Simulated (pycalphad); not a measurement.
CALPHAD calculation (pycalphad, COST 507 light-alloy database (1999)), 1 atm. These are 1990s assessments: newer ones move some temperatures and phases. Kinetics are ignored, which matters at the lower temperatures.

### Question
How does the equilibrium phase assembly of Al-0.88Li-0.49Cu (at.%) change on cooling from 1100 K to 400 K?

### Answer
```
T (K)                 phases above                 phases below
-----  ---------------------------  ---------------------------
931.0                       liquid                 fcc + liquid
901.7                 fcc + liquid                          fcc
651.4                          fcc              ALCULI_TB + fcc
528.7              ALCULI_TB + fcc  ALCULI_T1 + ALCULI_TB + fcc
474.6  ALCULI_T1 + ALCULI_TB + fcc              ALCULI_T1 + fcc
400.3              ALCULI_T1 + fcc  ALCULI_T1 + ALCULI_T2 + fcc
```
Changes were sought between steps of 20 K, so a narrower field can be missed.

Database names, with the compositions (at.%) that they take in these runs: ALCULI_TB: Al 60 Cu 32 Li 8; ALCULI_T1: Al 50 Li 25 Cu 25; ALCULI_T2: Al 57 Li 32 Cu 11.
